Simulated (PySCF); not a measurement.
Gas-phase reaction: 3 i-Si₄H₁₀ + 4 O → 2 SiO₂ + 5 Si₂H₆

Computed with PySCF and rigid-rotor harmonic-oscillator thermochemistry at 1 bar. † marks an energy on the PBE0/def2-TZVP geometry and frequencies; other levels use their own. CCSD(T) freezes the core. Open shells (unrestricted): O (multiplicity 3); the rest are closed-shell singlets. Spin-orbit splitting is ignored; it lowers the true energy and changes the entropy of O. CCSD(T) isn't extrapolated to the basis-set limit. Warning, large T1 diagnostic: SiO₂ (CCSD(T)/def2-SVP†).

```
level               ΔH°(298 K), kJ
------------------  --------------
BLYP/def2-TZVP†              -1764
CCSD(T)/def2-SVP†              ___
PBE/def2-SVP                   ___
PBE0/def2-TZVP               -1496
r2SCAN/def2-TZVP†              ___
ωB97M-V/def2-TZVP†           -1590
```

### Question
Some entries are withheld; supply them.

### Answer

- CCSD(T)/def2-SVP†, ΔH°(298 K), kJ: -1346
- PBE/def2-SVP, ΔH°(298 K), kJ: -1620
- r2SCAN/def2-TZVP†, ΔH°(298 K), kJ: -1582
